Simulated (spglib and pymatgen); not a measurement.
```
CELL_PARAMETERS angstrom
      9.56199    -1.94425     0.00000
      9.56199     1.94425     0.00000
     -2.04166     0.00000     9.09552
ATOMIC_POSITIONS crystal
  Rb 0.50000 0.50000 0.50000
  In 0.28871 0.28871 0.66128
  In 0.71129 0.71129 0.33872
  In 0.35233 0.35233 0.08057
  In 0.64767 0.64767 0.91943
  In 0.00000 0.00000 0.00000
  S  0.16557 0.16557 0.47944
  S  0.83443 0.83443 0.52056
  S  0.07352 0.07352 0.79325
  S  0.92648 0.92648 0.20675
  S  0.41629 0.41629 0.86967
  S  0.58371 0.58371 0.13033
  S  0.23662 0.23662 0.15310
  S  0.76338 0.76338 0.84690
```

**Question.** Give the reciprocal lattice vectors (with 2π) and the volume of the Brillouin zone.

**Answer.** rows in 1/Å:
```
 0.3286  -1.6158   0.0737
 0.3286   1.6158   0.0737
 0.0000   0.0000   0.6908
```

Zone volume 0.7335 Å⁻³.

**Question.** Reduce the Γ-centred 9×9×4 Monkhorst–Pack mesh by symmetry and time reversal: how many points are left?

**Answer.** 95 of 324.

The structure is the DFT-relaxed one (GGA, GGA+U or r2SCAN) of Materials Project entry mp-20938. Worked out with spglib and pymatgen to 0.01 Å.
